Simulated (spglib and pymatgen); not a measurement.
```yaml
crystal:
  lattice:
    - [10.52243, -1.89807, 0.00000]
    - [10.52243, 1.89807, 0.00000]
    - [-6.55904, 0.00000, 9.77713]
  atoms:
    - { symbol: Tb, position: [0.87150, 0.87150, 0.43748] }
    - { symbol: Tb, position: [0.12850, 0.12850, 0.56252] }
    - { symbol: Tb, position: [0.68087, 0.68087, 0.35652] }
    - { symbol: Tb, position: [0.31913, 0.31913, 0.64348] }
    - { symbol: Tb, position: [0.22939, 0.22939, 0.15677] }
    - { symbol: Tb, position: [0.77061, 0.77061, 0.84323] }
    - { symbol: Br, position: [0.50000, 0.50000, 0.50000] }
    - { symbol: Br, position: [0.94718, 0.94718, 0.72719] }
    - { symbol: Br, position: [0.05282, 0.05282, 0.27281] }
    - { symbol: Br, position: [0.83514, 0.83514, 0.15342] }
    - { symbol: Br, position: [0.16486, 0.16486, 0.84658] }
    - { symbol: Br, position: [0.60582, 0.60582, 0.05733] }
    - { symbol: Br, position: [0.39418, 0.39418, 0.94267] }
```

### Question
Compute the reciprocal basis b1, b2, b3 (a_i·b_j = 2π δ_ij).

### Answer
rows in 1/Å:
```
 0.2986  -1.6552   0.2003
 0.2986   1.6552   0.2003
 0.0000   0.0000   0.6426
```

Zone volume 0.6351 Å⁻³.

### Question
Reduce the Γ-centred 12×12×5 Monkhorst–Pack mesh by symmetry and time reversal: how many points are left?

### Answer
199 of 720.

Coordinates from mp-30985 of the Materials Project (computed, not measured). By spglib and pymatgen, symprec 0.01 Å.
